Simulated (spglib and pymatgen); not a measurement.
# TbSnAu in P6₃mc

```cif
data_Au2Sn2Tb2
_chemical_formula_sum 'Tb2 Sn2 Au2'
_space_group_name_H-M_alt 'P63mc'
_space_group_IT_number 186
_space_group_name_Hall 'P 6c -2c'
_cell_length_a 4.67631
_cell_length_b 4.67631
_cell_length_c 7.48362
_cell_angle_alpha 90.000
_cell_angle_beta 90.000
_cell_angle_gamma 120.000
loop_
_atom_site_label
_atom_site_type_symbol
_atom_site_symmetry_multiplicity
_atom_site_Wyckoff_symbol
_atom_site_fract_x
_atom_site_fract_y
_atom_site_fract_z
_atom_site_occupancy
Tb1 Tb 2 a 0.00000 0.00000 0.24305 1
Sn1 Sn 2 b 0.33333 0.66667 0.46866 1
Au1 Au 2 b 0.33333 0.66667 0.07260 1
```

**Question.** What layers does a cut along (101) meet, and what is the surface unit cell?

**Answer.** Surface mesh 4.676 Å × 8.825 Å, angle 105.4°, area 39.79 Å². The stacking repeats (up to a lateral shift) every 3.562 Å. Layers (atoms within 0.1 Å grouped), per mesh:

```
layer  height (Å)  atoms  gap to next (Å)
-----  ----------  -----  ---------------
1            0.01  Au Tb             0.59
2            0.59     Au             0.82
3            1.41     Sn             0.38
4            1.79     Tb             0.21
5            2.00     Sn             1.56
```

Structure: Materials Project mp-31413, relaxed with DFT. Analysis: spglib and pymatgen, 0.01 Å.
